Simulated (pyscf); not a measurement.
Thermochemistry of product channels of `[CH2]1[CH2][O]1` + `[O]` [triplet] on the triplet surface, in kJ/mol, from CCSD(T)/def2-TZVPP + ΔMP2(QZVPP) energies (ideal gas, 1 atm, RRHO with modes under 100 cm⁻¹ raised to 100, one conformer, R ln 2 for rigid chiral ones). Single points on ωB97X-D3(BJ)/def2-SVP structures (PySCF, gas phase). Correlated levels are frozen-core, on RHF or UHF. ΔMP2 is the change of the MP2 total energy from the triple- to the quadruple-zeta basis.

```
products                                          ΔE  ΔH(298 K)  ΔG(600 K)  ΔG(1200 K)
--------------------------------------------  ------  ---------  ---------  ----------
`[CH2][CH]=[O]` [doublet] + `[OH]` [doublet]  -124.3     -138.3     -165.3      -195.2
`[CH][O][CH2][OH]` [triplet]                  -141.6     -138.2      -81.6       -27.9
```

These are energies of the channels, which say nothing of barriers. oxirane lies 112.3 kJ/mol over its isomer H₃C–CH=O, and others may lie lower still (electronic energy, ωB97M-D3(BJ)). •H₂C–CH=O lies 28.1 kJ/mol over its isomer H₃C–C•=O, and others may lie lower still (electronic energy, ωB97M-D3(BJ)). :HC–O–CH₂–OH [triplet] is an excited spin state, 89.7 kJ/mol over the singlet at ωB97X-D3(BJ). The CCSD(T) − MP2 part came from the unnamed code, without density fitting, on the same reference. A UHF reference is spin-contaminated (<S²> up to 0.92), which harms MP2 most. Left out: orbital degeneracy and the spin-orbit lowering of OH, O.
